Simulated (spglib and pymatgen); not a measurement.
Mn3Ga in P6₃/mmc

Space group P6₃/mmc (No. 194); a = b = 5.142 Å, c = 4.186 Å, α = β = 90.00°, γ = 120.00°

```tsv
atom	site	symmetry	x	y	z
Mn	6h	mm2	0.3160	0.1580	0.2500
Ga	2c	-6m2	0.3333	0.6667	0.2500
```

In the conventional cell, repeated periodically, the Mn atom at (0.3160, 0.1580, 0.2500) of the first cell is replaced by Sc; no atom relaxes.

### Question
Give the symmetry of the changed crystal and its independent sites.

### Answer
Orthorhombic, point group mm2 (order 4, from 24), Pearson symbol oS16. Geometry alone; nothing is said of energy. Sites in one of the equivalent settings:

Space group Amm2 (No. 38); a = 4.1864 Å, b = 5.1417 Å, c = 8.9058 Å, α = β = γ = 90.00°

```tsv
atom	site	symmetry	x	y	z
Mn	4d	m..	0.0000	0.2370	0.0790
Mn	4e	m..	0.5000	0.2630	0.4210
Mn	2a	mm2	0.0000	0.0000	0.8420
Sc	2b	mm2	0.5000	0.5000	0.6580
Ga	2a	mm2	0.0000	0.0000	0.3333
Ga	2b	mm2	0.5000	0.5000	0.1667
```

Coordinates from mp-1078584 of the Materials Project (computed, not measured). By spglib and pymatgen, symprec 0.01 Å.
